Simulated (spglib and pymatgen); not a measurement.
**Dy$_{4}$Ge$_{6}$Rh$_{7}$: one structure**

```
Dy4Ge6Rh7
1.0
   -4.17239     4.17239     4.17239
    4.17239    -4.17239     4.17239
    4.17239     4.17239    -4.17239
Dy Ge Rh
4 6 7
Direct
  0.00000   0.00000   0.50000
  0.00000   0.50000   0.00000
  0.50000   0.50000   0.50000
  0.50000   0.00000   0.00000
  0.67743   0.67743   0.00000
  0.32257   0.32257   0.00000
  0.00000   0.67743   0.67743
  0.00000   0.32257   0.32257
  0.67743   0.00000   0.67743
  0.32257   0.00000   0.32257
  0.75000   0.25000   0.50000
  0.25000   0.75000   0.50000
  0.50000   0.75000   0.25000
  0.50000   0.25000   0.75000
  0.25000   0.50000   0.75000
  0.75000   0.50000   0.25000
  0.00000   0.00000   0.00000
```

### Question
Compute the reciprocal basis b1, b2, b3 (a_i·b_j = 2π δ_ij).

### Answer
rows in 1/Å:
```
0.0000  0.7529  0.7529
0.7529  0.0000  0.7529
0.7529  0.7529  0.0000
```

Zone volume 0.8537 Å⁻³.

### Question
How many irreducible k-points remain of a Γ-centred 6×6×6 mesh, with time reversal?

### Answer
16 of 216.

### Question
Give a standard band path and its points in this reciprocal basis.

### Answer
This is not unique; one that fits is the path of Hinuma et al. (seekpath, lattice type cI1): Γ–H, H–N, N–Γ, Γ–P, P–H, P–N.

```csv
point,k1,k2,k3
Γ,0.0000,0.0000,0.0000
H,0.5000,-0.5000,0.5000
N,0.0000,0.0000,0.5000
P,0.2500,0.2500,0.2500
```

Coordinates from mp-1181515 of the Materials Project (computed, not measured). By spglib and pymatgen, symprec 0.01 Å.
